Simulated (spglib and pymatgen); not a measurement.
Space group P2₁/c (No. 14); a = 7.3424 Å, b = 7.7298 Å, c = 12.8633 Å, α = γ = 90.00°, β = 124.34°

```
atom  site  symmetry       x       y       z
----  ----  --------  ------  ------  ------
Rb      4e         1  0.2710  0.4343  0.2507
Na      2d        -1  0.5000  0.0000  0.5000
Co      2a        -1  0.0000  0.0000  0.0000
C       4e         1  0.2390  0.1342  0.0312
C       4e         1  0.1701  0.7988  0.0384
C       4e         1  0.1009  0.0195  0.1697
N       4e         1  0.1655  0.0340  0.2763
N       4e         1  0.2786  0.6738  0.0630
N       4e         1  0.3899  0.2180  0.0523
```

Question: Which lines does a powder of this crystal give with Cu Kα radiation (λ = 1.54184 Å)?

Answer: Simulated powder pattern, Cu Kα, λ = 1.54184 Å (kinematic, ideal powder, no thermal factors, no anomalous dispersion; the 30 strongest lines at most, above 1 %, up to 2θ = 90°):

| 2θ (°) | I/Imax (%) | hkl |
|---|---|---|
| 14.17 | 29 | (011) |
| 14.72 | 22 | (-1 0 2) |
| 18.60 | 17 | (110) |
| 18.69 | 16 | (-1 1 2) |
| 23.01 | 40 | (020) |
| 23.59 | 100 | (111) |
| 23.74 | 98 | (-1 1 3) |
| 24.24 | 45 | (-2 0 2) |
| 24.51 | 18 | (021) |
| 28.13 | 21 | (-2 1 1) |
| 28.56 | 19 | (022) |
| 29.47 | 13 | (200) |
| 29.70 | 12 | (-2 0 4) |
| 30.40 | 12 | (-1 1 4) |
| 33.67 | 53 | (-2 2 2) |
| 33.76 | 40 | (004) |
| 34.35 | 18 | (023) |
| 34.70 | 14 | (-2 2 1) |
| 34.80 | 13 | (-2 2 3) |
| 37.94 | 23 | (130) |
| 37.99 | 20 | (-1 3 2) |
| 41.25 | 19 | (024) |
| 41.82 | 12 | (202) |
| 42.16 | 14 | (-2 0 6) |
| 42.18 | 26 | (-3 1 1) |
| 42.44 | 25 | (-3 1 5) |
| 48.27 | 12 | (222) |
| 48.57 | 12 | (-2 2 6) |
| 54.53 | 11 | (115) |
| 54.74 | 15 | (-1 1 7) |

Structure: Materials Project mp-6896, relaxed with DFT. (spglib and pymatgen; tolerance 0.01 Å.)
